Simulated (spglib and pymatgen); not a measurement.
**VS₂: a form to analyse**

VS$_{2}$: trigonal, a = 3.1802 Å, b = 3.1802 Å, c = 22.5600 Å, α = 90.00°, β = 90.00°, γ = 120.00°.

Problem. Compute d for (112) and (1 1 -2) and their interplanar angle.

Solution. d(112) = 1.575 Å, d(1 1 -2) = 1.575 Å, angle between normals 16.0°; both lie in the zone [-1 1 0].

Problem. Give the spacings of the planes (0 -2 3) and (013) and the angle between them.

Solution. d(0 -2 3) = 1.355 Å, d(013) = 2.586 Å, angle between normals 149.5°; both lie in the zone [-1 0 0].

Problem. Give the spacings of the planes (0 1 -1) and (021) and the angle between them.

Solution. d(0 1 -1) = 2.734 Å, d(021) = 1.375 Å, angle between normals 10.5°; both lie in the zone [100].

Structure: Materials Project mp-1424931, relaxed with DFT. By spglib and pymatgen, symprec 0.01 Å.
